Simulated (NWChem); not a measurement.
Species: CH₃BO₃; SMILES O=CB(O)O

```xyz
8

O      0.1386    -1.8817     0.0000
C     -0.6386    -0.9485     0.0000
B     -0.0271     0.5408     0.0000
O      1.3202     0.6222     0.0000
O     -0.8376     1.6195     0.0000
H     -1.7427    -1.1432     0.0000
H      1.6749    -0.2819     0.0000
H     -0.3481     2.4508     0.0000
```
Atoms are numbered in this order, from 1.

Program: NWChem. Pople sets run with spherical d functions. All runs use the structure optimised with PBE0/def2-SVP. B3LYP is NWChem's, with the RPA form of VWN correlation. GIAO values for the isolated, static molecule; σ is the absolute isotropic shielding, δ = σ(reference) − σ with the isolated reference molecule computed at the same levels (11B: boron trifluoride, 13C: tetramethylsilane, 1H: tetramethylsilane, 17O: water).

For level B3LYP/6-31G*:

| Item | Value |
|---|---|
| δ O1 (ppm) | 762.0 |
| δ C2 (ppm) | 215.9 |
| δ B3 (ppm) | 5.5 |
| δ O5 (ppm) | 81.1 |
| δ H6 (ppm) | 10.97 |
| δ H7 (ppm) | 5.18 |
| δ H8 (ppm) | 3.71 |

Q: Estimate the same quantities for level PBE/pcSseg-1.

A: δ O1 (ppm): 868.3
δ C2 (ppm): 236.3
δ B3 (ppm): 3.2
δ O5 (ppm): 117.1
δ H6 (ppm): 11.22
δ H7 (ppm): 5.67
δ H8 (ppm): 4.35
